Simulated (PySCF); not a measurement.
Gas-phase reaction: 4 SiCl + 5 ClF = 3 SiCl3F + SiF2

Method: PySCF energies plus ideal-gas RRHO corrections (1 bar). † marks an energy on the PBE0/def2-TZVP geometry and frequencies; other levels use their own. MP2 freezes the core. 6-31G* has spherical d functions here. Open shells (unrestricted): SiCl (multiplicity 2); the rest are closed-shell singlets. Spin-orbit splitting is ignored; it lowers the true energy and changes the entropy of SiCl. B3LYP is the form with VWN-RPA correlation. MP2 isn't extrapolated to the basis-set limit.

M06-2X/def2-TZVP† gives ΔH°(298 K) = -3622 kJ.

Question: What do MP2/def2-SVP†, B3LYP/6-31G*, ωB97X-V/def2-TZVP† give?

Answer: MP2/def2-SVP†: -3662 kJ; B3LYP/6-31G*: -3385 kJ; ωB97X-V/def2-TZVP†: -3620 kJ. For scale, ΔH°(298 K) is -3622 kJ at this level, -3609 kJ at ωB97M-V/def2-TZVP†, and runs from -3780 to -2905 kJ over the 20 levels computed.
